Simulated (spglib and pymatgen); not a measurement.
# ScAlNi structure problem

ScAlNi: orthorhombic, a = 8.1862 Å, b = 5.1737 Å, c = 8.8217 Å, α = 90.00°, β = 90.00°, γ = 90.00°.

Question: Compute d for (-1 1 0) and (1 -2 3) and their interplanar angle.

Answer: d(-1 1 0) = 4.373 Å, d(1 -2 3) = 1.890 Å, angle between normals 137.8°; both lie in the zone [331].

Question: Compute d for (2 1 -1) and (-2 1 3) and their interplanar angle.

Answer: d(2 1 -1) = 3.017 Å, d(-2 1 3) = 2.168 Å, angle between normals 113.5°; both lie in the zone [1 -1 1].

Question: Compute d for (-1 3 1) and (-2 3 -1) and their interplanar angle.

Answer: d(-1 3 1) = 1.657 Å, d(-2 3 -1) = 1.564 Å, angle between normals 23.7°; both lie in the zone [-2 -1 1].

The structure is the DFT-relaxed one (GGA, GGA+U or r2SCAN) of Materials Project entry mp-1219369. By spglib and pymatgen, symprec 0.01 Å.
